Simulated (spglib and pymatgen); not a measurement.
Space group Pm-3m (No. 221); a = b = c = 3.7662 Å, α = β = γ = 90.00°

```json
[
 {"atom": "Zn", "site": "1a", "symmetry": "m-3m", "x": "0.0000", "y": "0.0000", "z": "0.0000"},
 {"atom": "Ni", "site": "3c", "symmetry": "4/mm.m", "x": "0.0000", "y": "0.5000", "z": "0.5000"},
 {"atom": "C", "site": "1b", "symmetry": "m-3m", "x": "0.5000", "y": "0.5000", "z": "0.5000"}
]
```

Task: Decompose the zone-centre vibrations into irreducible representations and say which are IR or Raman active.

Result: Point group m-3m, 5 atoms in the primitive cell, 15 modes. Γ = 4T1u + T2u. Acoustic: T1u. IR active: 3T1u. Raman active: none. Silent: T2u. (Labels as in phonopy's character tables, standard setting.)

Task: State what symmetry allows for the dielectric, piezoelectric and elastic tensors.

Result: 
```
Property                                                                               Result
------------------------  -------------------------------------------------------------------
Point group                                                                              m-3m
Centre of inversion                                                                       yes
Chiral (Sohncke) group                                                                     no
Spontaneous polarisation                                                            forbidden
Dielectric tensor                                       1 independent; non-zero ε11, ε22, ε33
Piezoelectric tensor                                                                 all zero
Elastic tensor            3 independent; non-zero C11, C12, C13, C22, C23, C33, C44, C55, C66
```

(Cartesian frame: a along x, b in the xy plane; Voigt indices.)

The structure is the DFT-relaxed one (GGA, GGA+U or r2SCAN) of Materials Project entry mp-16290. (spglib and pymatgen; tolerance 0.01 Å.)
